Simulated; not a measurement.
Bond stretch in NaH, singlet.

Computed with: UKS-PBE0 = unrestricted PBE0/def2-TZVP run with an electronic-structure code; FCI = full CI/def2-TZVP, frozen core run with an electronic-structure code.

Energies relative to the lowest point of each curve near equilibrium, in kcal/mol:

```json
[
 {"R / Å": "1.52", "UKS-PBE0": "11.9"},
 {"R / Å": "1.61", "UKS-PBE0": "6.1"},
 {"R / Å": "1.68", "UKS-PBE0": "3.2"},
 {"R / Å": "1.89", "UKS-PBE0": "0.0"},
 {"R / Å": "2.07", "UKS-PBE0": "1.5"},
 {"R / Å": "2.22", "UKS-PBE0": "4.3"},
 {"R / Å": "2.39", "UKS-PBE0": "8.5"},
 {"R / Å": "4.22", "UKS-PBE0": "39.1"},
 {"R / Å": "5.17", "UKS-PBE0": "40.7"},
 {"R / Å": "5.69", "UKS-PBE0": "40.7"},
 {"R / Å": "6.56", "UKS-PBE0": "40.8"},
 {"R / Å": "7.61", "UKS-PBE0": "40.8"}
]
```

Question: Predict the corresponding FCI column.

Answer: 1.52: 13.4; 1.61: 7.1; 1.68: 3.9; 1.89: 0.0; 2.07: 1.1; 2.22: 3.6; 2.39: 7.4; 4.22: 38.5; 5.17: 40.6; 5.69: 40.8; 6.56: 40.9; 7.61: 40.9 (kcal/mol).

The unrestricted determinant behind UKS-PBE0 is spin-contaminated at 2.85 to 7.61 Å (<S²> up to 1.0, against 0.00 for a pure singlet).
